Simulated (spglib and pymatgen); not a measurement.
**Mn2SnS4 in Cmmm**

Space group Cmmm (No. 65); a = 7.3528 Å, b = 10.4142 Å, c = 3.6796 Å, α = β = γ = 90.00°

```tsv
atom	site	symmetry	x	y	z
Mn	4f	..2/m	0.2500	0.2500	0.5000
Sn	2a	mmm	0.0000	0.0000	0.0000
S	4i	m2m	0.0000	0.2478	0.0000
S	4h	2mm	0.2509	0.5000	0.5000
```

### Question
Do the factor-group analysis of the Γ-point phonons.

### Answer
Point group mmm, 7 atoms in the primitive cell, 21 modes. Γ = 2Ag + 2B1g + B2g + B3g + Au + 4B1u + 5B2u + 5B3u. Acoustic: B1u + B2u + B3u. IR active: 3B1u + 4B2u + 4B3u. Raman active: 2Ag + 2B1g + B2g + B3g. Silent: Au. (Labels as in phonopy's character tables, standard setting.)

Structure: Materials Project mp-21139, relaxed with DFT. (spglib and pymatgen; tolerance 0.01 Å.)
